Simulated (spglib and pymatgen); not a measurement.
This cell was written in a non-standard basis with a shifted origin.

```
Mo2P2O11
1.0
    7.46981    -6.34476     0.00000
   -7.46981     0.00000     0.00000
    2.33985     0.00000    -8.71019
Mo O P
4 22 4
Direct
  0.28863   0.20656   0.71308
  0.78863   0.27916   0.85328
  0.28863   0.42436   0.14908
  0.78863   0.49696   0.28928
  0.28863   0.50476   0.75008
  0.28863   0.23086   0.48518
  0.78863   0.50736   0.79958
  0.09643   0.77176   0.30388
  0.78863   0.72876   0.34908
  0.78863   0.08276   0.96218
  0.28863   0.19616   0.20278
  0.48403   0.99026   0.88568
  0.78863   0.19876   0.25228
  0.48083   0.15616   0.30388
  0.09323   0.59946   0.88568
  0.28863   0.24536   0.91228
  0.98083   0.93176   0.69848
  0.78863   0.45816   0.09008
  0.98403   0.10406   0.11668
  0.28863   0.62076   0.04018
  0.28863   0.56766   0.32238
  0.59323   0.71326   0.11668
  0.78863   0.47266   0.51718
  0.28863   0.97476   0.65328
  0.78863   0.13586   0.67998
  0.59643   0.54736   0.69848
  0.28863   0.09026   0.33228
  0.28863   0.67066   0.88408
  0.78863   0.61326   0.67008
  0.78863   0.03286   0.11828
```

What is the symmetry of this crystal? Give space group, standard cell and sites.

Monoclinic, point group 2/m, Pearson symbol mP30; the primitive cell holds 30 atoms. Sites, in one of the equivalent choices of origin:

Space group P2₁/m (No. 11); a = 7.470 Å, b = 6.345 Å, c = 9.019 Å, α = γ = 90.00°, β = 105.04°

```tsv
atom	site	symmetry	x	y	z
Mo	2e	m	0.1774	0.2500	0.8521
Mo	2e	m	0.3952	0.2500	0.2881
P	2e	m	0.9311	0.2500	0.1171
P	2e	m	0.5115	0.2500	0.6689
O	2e	m	0.0341	0.2500	0.6788
O	4f	1	0.8069	0.0546	0.1155
O	2e	m	0.0970	0.2500	0.2511
O	2e	m	0.0190	0.7500	0.0390
O	2e	m	0.4056	0.2500	0.7984
O	2e	m	0.6270	0.2500	0.3479
O	2e	m	0.3709	0.2500	0.5160
O	4f	1	0.3622	0.5578	0.3027
O	2e	m	0.3564	0.2500	0.0889
```

The structure is the DFT-relaxed one (GGA, GGA+U or r2SCAN) of Materials Project entry mp-504196. Worked out with spglib and pymatgen to 0.01 Å.
